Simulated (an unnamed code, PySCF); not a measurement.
Process, species as SMILES: FC(F)(F)CCl → [CH2]C(F)(F)F + Cl atom (the C-Cl bond at the site shown breaks; other sites are not compared here)
Each molecule is optimised on its own at B3LYP-D3(BJ)/def2-TZVP (unnamed code), one conformer each, not searched for the lowest. Frequencies are from the unnamed code or PySCF.

Wanted: bond dissociation energy (enthalpy at 298 K, with B3LYP-D3(BJ) rigid-rotor harmonic-oscillator terms), in kcal/mol. Cores are frozen in the correlated levels unless marked. Open shells are spin-unrestricted. Spin-orbit coupling is left out. Non-relativistic. CBS(X,Y): correlation extrapolated as X^-3; Hartree-Fock from the larger set. The bracket is a focal-point correction in the basis named.

RI-MP2/CBS(cc-pV(T+d)Z,cc-pV(Q+d)Z)+[CCSD(T)-MP2]/cc-pV(T+d)Z (unnamed code) gives 83.9 kcal/mol.

Question: Another calculation gave 77.2 kcal/mol. Which level was it?
(A) BHLYP/def2-TZVPD (unnamed code)
(B) SVWN5/def2-TZVPD (unnamed code)
(C) wB97X-V/def2-TZVPD (unnamed code)
(D) revPBE/def2-TZVPD (unnamed code)

Answer: D, revPBE/def2-TZVPD (unnamed code). The others give 83.6 (wB97X-V), 72.7 (BHLYP), 102.1 (SVWN5) kcal/mol.
